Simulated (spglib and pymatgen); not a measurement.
Space group Pm-3m (No. 221); a = b = c = 10.2188 Å, α = β = γ = 90.00°

| atom | site | symmetry | x | y | z |
|---|---|---|---|---|---|
| Rb | 3d | 4/mm.m | 0.0000 | 0.0000 | 0.5000 |
| Hg | 1b | m-3m | 0.5000 | 0.5000 | 0.5000 |
| Hg | 8g | .3m | 0.1528 | 0.1528 | 0.1528 |
| Hg | 12j | m.m2 | 0.2675 | 0.2675 | 0.5000 |
| Hg | 12i | m.m2 | 0.0000 | 0.3452 | 0.3452 |

Problem. Compute the powder pattern for Cu Kα radiation (λ = 1.54184 Å).

Solution. Simulated powder pattern, Cu Kα, λ = 1.54184 Å (kinematic, ideal powder, no thermal factors, no anomalous dispersion; the 30 strongest lines at most, above 1 %, up to 2θ = 90°):

```
2θ (°)   d (Å)  I/Imax (%)          hkl
------  ------  ----------  -----------
8.65    10.219         4.8        (100)
15.02    5.900         8.8        (111)
17.36    5.109         5.9        (200)
21.30    4.172         4.7        (211)
24.64    3.613         5.2        (220)
27.60    3.231          24        (310)
28.98    3.081          43        (311)
30.30    2.950          48        (222)
31.57    2.834          29        (320)
36.25    2.478         100  (410)+(322)
37.33    2.409          63  (330)+(411)
40.45    2.230          36        (421)
50.52    1.806          15        (440)
52.19    1.753          13  (433)+(530)
53.02    1.727         5.6        (531)
53.83    1.703          11  (600)+(442)
54.63    1.680         4.2        (610)
57.77    1.596          35  (540)+(443)
58.54    1.577         5.6        (541)
60.06    1.541          11        (622)
60.81    1.523         9.4  (630)+(542)
63.02    1.475         6.2        (444)
67.34    1.391          32  (633)+(721)
70.14    1.342         9.6        (730)
70.83    1.330          13  (731)+(553)
72.20    1.308         5.0  (643)+(650)
74.92    1.267         5.2  (740)+(810)
77.61    1.230         9.0  (742)+(821)
79.60    1.204         5.0  (660)+(822)
85.53    1.135         7.1  (744)+(841)
```

Structure: Materials Project mp-11953, relaxed with DFT. (spglib and pymatgen; tolerance 0.01 Å.)
